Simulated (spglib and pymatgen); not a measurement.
RbSc(WO4)2 in P-3m1

Space group P-3m1 (No. 164); a = b = 5.9365 Å, c = 7.8401 Å, α = β = 90.00°, γ = 120.00°

```tsv
atom	site	symmetry	x	y	z
Rb	1a	-3m.	0.0000	0.0000	0.0000
Sc	1b	-3m.	0.0000	0.0000	0.5000
W	2d	3m.	0.3333	0.6667	0.2679
O	6i	.m.	0.1641	0.3282	0.3392
O	2d	3m.	0.3333	0.6667	0.0415
```

### Question
Generate every atomic position in the conventional cell.

### Answer
12 atoms, in fractional coordinates:

```json
[
 {"atom": "Rb", "x": "0.0000", "y": "0.0000", "z": "0.0000"},
 {"atom": "Sc", "x": "0.0000", "y": "0.0000", "z": "0.5000"},
 {"atom": "W", "x": "0.3333", "y": "0.6667", "z": "0.2679"},
 {"atom": "W", "x": "0.6667", "y": "0.3333", "z": "0.7321"},
 {"atom": "O", "x": "0.1641", "y": "0.3282", "z": "0.3392"},
 {"atom": "O", "x": "0.1641", "y": "0.8359", "z": "0.3392"},
 {"atom": "O", "x": "0.3282", "y": "0.1641", "z": "0.6608"},
 {"atom": "O", "x": "0.6718", "y": "0.8359", "z": "0.3392"},
 {"atom": "O", "x": "0.8359", "y": "0.1641", "z": "0.6608"},
 {"atom": "O", "x": "0.8359", "y": "0.6718", "z": "0.6608"},
 {"atom": "O", "x": "0.3333", "y": "0.6667", "z": "0.0415"},
 {"atom": "O", "x": "0.6667", "y": "0.3333", "z": "0.9585"}
]
```

The structure is the DFT-relaxed one (GGA, GGA+U or r2SCAN) of Materials Project entry mp-1209159. Analysis: spglib and pymatgen, 0.01 Å.
